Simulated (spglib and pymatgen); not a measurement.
A powder of CoMoP₂ is hexagonal.

Simulated powder pattern, Cu Kα, λ = 1.54184 Å (kinematic, ideal powder, no thermal factors, no anomalous dispersion; the 18 strongest lines at most, above 1 %, up to 2θ = 90°):

```tsv
2θ (°)	I/Imax (%)
15.96	3.4
31.36	69
32.24	14
32.40	8.7
35.37	10
39.89	9.1
45.59	100
49.22	1.9
55.82	37
65.43	7.7
65.94	9.7
67.46	5.6
67.56	2.3
67.84	1.7
70.79	1.6
74.83	22
76.28	11
77.59	3.2
```

Problem. Assign Miller indices and find the cell.

Solution. Centring P, a = b = 3.2941 Å, c = 11.1064 Å, α = β = 90.00°, γ = 120.00°. Lines: 15.96° (0002), 31.36° (1 0 -1 0), 32.24° (0004), 32.40° (1 0 -1 1), 35.37° (1 0 -1 2), 39.89° (1 0 -1 3), 45.59° (1 0 -1 4), 49.22° (0006), 55.82° (1 1 -2 0), 65.43° (2 0 -2 0), 65.94° (1 1 -2 4), 67.46° (0008), 67.56° (1 0 -1 7), 67.84° (2 0 -2 2), 70.79° (2 0 -2 3), 74.83° (2 0 -2 4), 76.28° (1 0 -1 8), 77.59° (1 1 -2 6). The structure behind the pattern has space group P6₃/mmc (No. 194); the lines alone need not fix it.

Coordinates from mp-1025557 of the Materials Project (computed, not measured). Worked out with spglib and pymatgen to 0.01 Å.
